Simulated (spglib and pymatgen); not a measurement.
KCu$_{4}$(AsO$_{4}$)$_{3}$ structure problem

This cell was written in a non-standard basis with a shifted origin.

```
CELL_PARAMETERS angstrom
      5.14554    -0.69154    -7.15764
      6.67671    -2.94252     1.93861
      6.60282    -9.97921    -8.48755
ATOMIC_POSITIONS crystal
  As 0.84963 0.87930 0.48893
  As 0.84963 0.14030 0.72793
  As 0.91883 0.16170 0.95433
  As 0.38423 0.67730 0.56483
  As 0.38423 0.62470 0.11743
  As 0.91883 0.42270 0.19333
  Cu 0.38423 0.89590 0.34623
  Cu 0.83423 0.38890 0.45883
  Cu 0.83423 0.57430 0.77343
  Cu 0.93423 0.91310 0.22343
  Cu 0.38423 0.13850 0.10363
  Cu 0.93423 0.72770 0.90883
  Cu 0.38423 0.16350 0.57863
  Cu 0.38423 0.40610 0.33603
  K  0.38423 0.88870 0.85343
  K  0.38423 0.41330 0.82883
  O  0.15903 0.24520 0.56703
  O  0.82803 0.76030 0.42483
  O  0.48003 0.52930 0.99643
  O  0.67723 0.08460 0.52713
  O  0.28843 0.77270 0.68583
  O  0.94043 0.54170 0.25743
  O  0.48003 0.43570 0.59003
  O  0.60943 0.33020 0.34183
  O  0.58863 0.61580 0.11763
  O  0.02423 0.09810 0.02663
  O  0.17983 0.42880 0.32203
  O  0.17983 0.68620 0.56463
  O  0.94043 0.43050 0.86863
  O  0.28843 0.86630 0.09223
  O  0.09123 0.05240 0.82013
  O  0.15903 0.97180 0.34043
  O  0.74423 0.20390 0.65563
  O  0.58863 0.87320 0.36023
  O  0.60943 0.05680 0.11523
  O  0.74423 0.69290 0.66663
  O  0.02423 0.60910 0.01563
  O  0.82803 0.87150 0.81363
  O  0.09123 0.21740 0.15513
  O  0.67723 0.24960 0.86213
```

### Question
Reduce this cell to its standard setting and name the space group.

### Answer
Monoclinic, point group 2/m, Pearson symbol mS80; the primitive cell holds 40 atoms. Sites, in one of the equivalent choices of origin:

Space group C2/c (No. 15); a = 12.4306 Å, b = 12.5788 Å, c = 7.5495 Å, α = 90.00°, β = 118.67°, γ = 90.00°

```
atom  site  symmetry       x       y       z
----  ----  --------  ------  ------  ------
K       4e         2  0.0000  0.0123  0.2500
Cu      8f         1  0.2750  0.3427  0.3556
Cu      4e         2  0.0000  0.4949  0.2500
Cu      4e         2  0.0000  0.7375  0.2500
As      8f         1  0.2327  0.1195  0.1239
As      4e         2  0.0000  0.2763  0.2500
O       8f         1  0.1800  0.0055  0.6326
O       8f         1  0.2219  0.1944  0.3070
O       8f         1  0.3874  0.1133  0.1799
O       8f         1  0.1022  0.3787  0.2587
O       8f         1  0.0479  0.2032  0.4664
O       8f         1  0.3535  0.3325  0.1196
```

Structure: Materials Project mp-21578, relaxed with DFT. Analysis: spglib and pymatgen, 0.01 Å.
